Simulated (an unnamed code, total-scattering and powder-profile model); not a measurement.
# Li₄BCl: reading the sample from its peak shapes and positions

Space group R-3m (no. 166), a = 3.8357 Å, c = 22.1659 Å.

| site | atom | x | y | z |
| --- | --- | --- | --- | --- |
| 3b | Cl | 2/3 | 1/3 | 5/6 |
| 3a | B | 0 | 0 | 0 |
| 6c | Li | 2/3 | 1/3 | 0.6970 |
| 6c | Li | 1/3 | 2/3 | 0.7723 |

A made-up structure: cell and coordinates come from a PBE relaxation of a made-up starting structure.

Simulated profile: kinematic lines, pseudo-Voigt shape with a Gaussian part from the instrument and a Lorentzian part 0.9λ/(D cos θ) + 4ε tan θ from the sample; no absorption or asymmetry.

Set-up: Cu Kα1+Kα2 X-rays, λ = 1.5406 Å (Kα1); 10° to 105° in steps of 0.02°; instrument width H² = U tan²θ + V tan θ + W with U = 0.0193, V = -0.00287, W = 0.00345 deg²; strongest peak 10000 counts, Poisson noise, background 1 % of it at low angle.

Reference scan (large, strain-free, randomly oriented crystallites), peaks as picked:

```tsv
2θ (°)	height	FWHM (°)
11.977	84.6	0.072
24.075	46.7	0.098
27.125	35.5	0.105
28.022	100.0	0.103
31.374	20.9	0.119
33.689	27.6	0.088
36.451	2.5	0.080
39.276	21.9	0.080
39.377	11.0	0.037
42.449	35.4	0.084
42.559	18.2	0.044
47.361	29.5	0.084
47.487	14.1	0.053
49.033	6.5	0.074
49.160	3.0	0.057
49.392	13.2	0.092
49.520	6.2	0.052
53.117	0.6	0.083
53.815	13.1	0.087
53.959	6.8	0.061
55.430	2.4	0.093
55.580	1.3	0.065
55.932	6.7	0.092
56.083	3.4	0.069
```

Second sample, same set-up:

```
2θ (°)  height  FWHM (°)
11.979    79.0     0.271
24.095    47.4     0.323
27.152    37.9     0.260
28.041   100.0     0.354
31.388    21.1     0.362
33.714    27.5     0.376
36.473     2.8     0.359
39.312    20.7     0.412
42.484    33.6     0.453
47.394    27.2     0.476
49.377    15.7     0.647
53.837    12.1     0.516
55.994     6.7     0.621
57.994     1.6     0.400
59.360     3.2     0.500
61.121     4.7     0.539
63.163     4.0     0.669
65.492     7.1     0.712
70.868     4.7     0.679
74.134     2.0     0.605
76.324     3.7     0.828
79.346     2.0     0.694
82.530     4.2     0.784
84.680     4.2     0.854
```

Picked widths are read at half the prominence, so those of peaks with close neighbours or at the end of the range are artefacts.

With this source every line has a Kα2 partner of half the height 0.285° tan θ higher; where the pair is resolved both are picked and the widths read narrow. Widths of the Kα1 components of isolated lines, as a doublet fit would give them without noise (reference, second sample): 003 0.058° and 0.261°, 006 0.061° and 0.313°, 101 0.062° and 0.327°, 012 0.063° and 0.332°, 104 0.065° and 0.348°, 015 0.066° and 0.359°, 009 0.068° and 0.373°, 107 0.070° and 0.388°, 018 0.072° and 0.405°, 110 0.077° and 0.432°, 116 0.084° and 0.471°, 205 0.090° and 0.507°.

Q: Name the cause of the difference and estimate its size.

The peaks are wider. Take the Kα1 widths H, against H₀ of the reference:

| hkl | 2θ (°) | H (°) | H₀ (°) | β cos θ (10⁻³) | 4 sin θ |
| --- | --- | --- | --- | --- | --- |
| 003 | 11.97 | 0.261 | 0.058 | 4.310 | 0.417 |
| 006 | 24.07 | 0.313 | 0.061 | 5.143 | 0.834 |
| 101 | 27.12 | 0.327 | 0.062 | 5.352 | 0.938 |
| 012 | 28.02 | 0.332 | 0.063 | 5.413 | 0.968 |
| 104 | 31.37 | 0.348 | 0.065 | 5.640 | 1.081 |
| 015 | 33.69 | 0.359 | 0.066 | 5.794 | 1.159 |
| 009 | 36.45 | 0.373 | 0.068 | 5.979 | 1.251 |
| 107 | 39.28 | 0.388 | 0.070 | 6.166 | 1.344 |
| 018 | 42.45 | 0.405 | 0.072 | 6.373 | 1.448 |
| 110 | 47.36 | 0.432 | 0.077 | 6.692 | 1.607 |
| 116 | 53.81 | 0.471 | 0.084 | 7.099 | 1.810 |
| 205 | 59.37 | 0.507 | 0.090 | 7.441 | 1.981 |

With β = H − H₀²/H in radians, a Williamson–Hall line β cos θ = 0.9λ/D + 4ε sin θ has intercept 3.473×10⁻³ and slope 2.003×10⁻³, so D ≈ 40 nm and ε ≈ 0.0020.

The simulation used crystallites of 40 nm and microstrain 0.002.

Cost of the run (unnamed code, cell relaxation, PBE, Li4BCl, 6 atoms, k-mesh 9×9×9, cutoff 420 eV): 17 s of wall time on 4 threads of Arm Neoverse V2, shared host.

[Logs are printed without paths, hosts, clocks, repeated set-up lines and the standing remarks that a program may print on its own settings, such as how far it seeks lower states.]

[A formula made up here can match a known compound.]
